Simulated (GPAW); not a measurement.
## MnZn: exchange couplings by hand from total energies

Can a spin model with two couplings foretell the energy of a further order of MnZn?

Method: revPBE; plane waves with GPAW's PAW setups, scalar-relativistic, in GPAW 26.7.0.

### 1. Set-up

It takes space group Pm-3m (No. 221, cubic). Conventional cell: a = 3.070 Å, b = 3.070 Å, c = 3.070 Å, α = 90.00°, β = 90.00°, γ = 90.00°. Nearest to Mn lie 8 Zn at 2.66 Å. Nearest to Zn lie 8 Mn at 2.66 Å. Farther neighbours are not listed.

### 2. The parallel order

All energies count from this run.

The input, order1.py:

```python
import json
import numpy as np
from ase import Atoms
from ase.parallel import paropen, parprint
from gpaw import GPAW

atoms = Atoms(['Mn', 'Zn'],
    cell=[[3.07, 0.0, 0.0],
         [0.0, 3.07, 0.0],
         [0.0, 0.0, 3.07]],
    scaled_positions=[[0.0, 0.0, 0.0],
         [0.5, 0.5, 0.5]],
    pbc=True,
    magmoms=[3.5, 0.0])
atoms.calc = GPAW(mode={'name': 'pw', 'ecut': 550},
    xc='revPBE',
    kpts={'size': (10, 10, 10), 'gamma': True},
    occupations={'name': 'fermi-dirac', 'width': 0.05},
    convergence={'density': 1e-05, 'energy': 1e-05},
    maxiter=200,
    symmetry={'tolerance': 1e-4},
    txt='order1.txt')
e = atoms.get_potential_energy(force_consistent=True)
res = {'free_energy': e, 'energy_sigma0': atoms.get_potential_energy(), 'fermi_energy': atoms.calc.get_fermi_level()}
res['moments'] = atoms.get_magnetic_moments().tolist()
res['total'] = atoms.get_magnetic_moment()
parprint('site moments (muB):', np.round(res['moments'], 3))
parprint(f"total moment: {res['total']:.3f} muB")
parprint(f'free energy: {e:.6f} eV')
atoms.calc.write('order1.gpw')
with paropen('results.json', 'w') as f:
    json.dump(res, f)
```

Command:

```bash
$ OMP_NUM_THREADS=1 mpirun -n 2 gpaw python order1.py > order1.log
```

Output:

```text
site moments (muB): [ 3.113 -0.103]
total moment: 3.113 muB
free energy: -10.072480 eV

--- order1.txt ---
Input parameters:
  mode=PW(ecut=550),
  convergence={'density': 1e-05, 'energy': 1e-05},
  kpts=MonkhorstPack(size=(10, 10, 10), gamma=True),
  maxiter=200,
  occupations=Occupations(name='fermi-dirac', width=0.05),
  symmetry=Symmetry(tolerance=0.0001),
  xc=XC(name='revPBE')

Diagonalizing LCAO Hamiltonian
[...]
|          8 |         0.456 |     1.000 |         0.495 |     1.000 |
|          9 |         0.456 |     1.000 |         0.495 |     1.000 |
[...]
|         18 |        18.701 |     0.000 |        19.255 |     0.000 |
|         19 |        18.701 |     0.000 |        19.255 |     0.000 |
|         20 |        19.739 |     0.000 |        20.471 |     0.000 |
|         21 |        31.193 |     0.000 |        31.966 |     0.000 |

No gap
No difference between direct/indirect transitions

[key lines of the parts left out:]
Free energy:     -10.072480
Converged in 13 steps
dipole moment: (-6.827307, -6.827307, -6.827307)  # |e|*Ang
Fermi level: 7.304
```

Elapsed: 26 s, on 2 MPI ranks of Arm Neoverse V2, shared host; peak memory 0.37 GiB.

Spin moment in the augmentation sphere by atom:

| atom | spin moment in the augmentation sphere (μB) |
| --- | --- |
| Mn1 | 3.11 |
| Zn2 | -0.10 |

This step gave:

```yaml
magnetization: 3.113 μB
final_state: ferromagnetic
```

After 13 cycles the largest moment stands at 3.11 μB.

### 3. The orders used for the fit

The other orders were run with the same settings, on meshes that hold the same points. Free energies (smearing 0.05 eV, its entropy term included) are divided by the number of Mn atoms; q is in fractions of the reciprocal vectors of the first run's cell.

| order | atoms | mesh | free energy (eV) | eV per Mn | largest moment (μB) |
| --- | --- | --- | --- | --- | --- |
| F + | 2 | 10×10×10 | -10.0725 | -10.0725 | 3.11 |
| AF q=(0,1/2,1/2) +- | 4 | 10×5×10 | -19.8131 | -9.9066 | 3.29 |
| AF q=(1/2,1/2,1/2) +- | 4 | 5×10×10 | -20.2603 | -10.1302 | 3.41 |

### 4. Counting neighbours

With E = −Σ J e_i·e_j over ordered pairs of unit vectors, turning a neighbour from parallel to opposed costs 2J a Mn atom. So an order lies 2 Σ n J over the parallel one, n being the opposed neighbours in each shell.

| shell | distance (Å) | neighbours | opposed in AF q=(0,1/2,1/2) +- | opposed in AF q=(1/2,1/2,1/2) +- | opposed in AF q=(0,0,1/2) +- |
| --- | --- | --- | --- | --- | --- |
| J1 | 3.07 | 6 | 4 | 6 | 2 |
| J2 | 4.34 | 12 | 8 | 0 | 8 |
| J3 | 5.32 | 8 | 0 | 8 | 8 |

Only J1 and J2 are kept.

### 5. Solving

```
2 × 4 × J1 + 2 × 8 × J2 = +165.93 meV    (AF q=(0,1/2,1/2) +-)
2 × 6 × J1 = -57.69 meV    (AF q=(1/2,1/2,1/2) +-)
J1 = -4.81 meV
J2 = +12.77 meV
```

### 6. The test

The couplings now give the orders that were left out:

```
2 × 2 × (-4.81) + 2 × 8 × (+12.77) = +185.08 meV    (AF q=(0,0,1/2) +-)
```

The runs themselves:

| order | atoms | mesh | free energy (eV) | eV per Mn | largest moment (μB) | over the parallel order (meV) | foretold (meV) |
| --- | --- | --- | --- | --- | --- | --- | --- |
| AF q=(0,0,1/2) +- | 4 | 10×10×5 | -20.0301 | -10.0150 | 3.31 | +57.45 | +185.08 |

### 7. Summary of results

| Quantity | Value |
| --- | --- |
| J1 (Mn–Mn at 3.07 Å) | -4.81 meV |
| J2 (Mn–Mn at 4.34 Å) | 12.8 meV |
| largest miss on the orders left out | 128 meV |

The model misses the order left out by 128 meV, 57 % of the span of the orders, so it fails: these couplings alone don't describe the crystal. The first dropped shell that the test feels is J3 at 5.32 Å. The site moments spread by 8.8 % over the orders, so moments are not rigid and part of the miss lies outside a spin model. In a metal couplings reach far, and the mesh was not tested. The couplings are effective ones: further shells with opposed neighbours are folded into them or show in the miss. No mean-field temperature is given: it needs a model that holds, an unfrustrated order and couplings in all three dimensions.

[Logs and program files are shortened in this print: banners, set-up blocks, solver, clock and traceback lines can be left out without a mark of their own.]

[Logs are printed without paths, hosts, clocks, repeated set-up lines and the standing remarks that a program may print on its own settings, such as how far it seeks lower states.]

[Hosts, paths, dates, database ids (printed as entryN), source tags and the programs' standing remarks are cut or masked in the printed files.]

[Where a cell is said to come from a database of computed structures, the database is the Materials Project.]
